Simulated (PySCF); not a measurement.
Gas-phase reaction: BI₃ + 2 BCl₃ ⇌ 3 ICl + 3 BCl

Method: PySCF energies (xtb for GFN2) plus ideal-gas RRHO corrections (1 bar). † marks an energy on the PBE0/def2-TZVP geometry and frequencies; other levels use their own. CCSD(T) freezes the core. All species are closed-shell singlets. I: scalar-relativistic def2 core potential, no spin-orbit coupling. CCSD(T) isn't extrapolated to the basis-set limit; its ΔH°(298 K) is 1472.0 kJ in def2-SVP and 1401.6 kJ in def2-TZVPP. The harmonic model lacks anharmonicity and excited electronic states, which grow with temperature; levels with a mode under 35 cm⁻¹ are left out. Soft modes under 120 cm⁻¹ make the harmonic entropy rough for BI₃.

ΔH° and ΔS° at 298 K: CCSD(T)/def2-TZVPP† 1402 kJ, 452 J/K; GFN2-xTB 1237 kJ, 439 J/K; PBE/def2-TZVP† 1431 kJ, 452 J/K; PBE0/def2-TZVP 1469 kJ, 452 J/K.

Problem. With the heat capacities included, give log10 K (1 bar) at 500, 1000, 1600, 2000, 2500 K from CCSD(T)/def2-TZVPP†, GFN2-xTB, PBE/def2-TZVP†, PBE0/def2-TZVP.

Solution. 
```
T (K)  CCSD(T)/def2-TZVPP†  GFN2-xTB  PBE/def2-TZVP†  PBE0/def2-TZVP
-----  -------------------  --------  --------------  --------------
500                 -122.8    -106.4          -125.9          -129.9
1000                 -49.8     -42.2           -51.3           -53.3
1600                 -22.6     -18.4           -23.6           -24.8
2000                 -13.6     -10.5           -14.4           -15.4
2500                  -6.5      -4.3            -7.1            -7.9
```
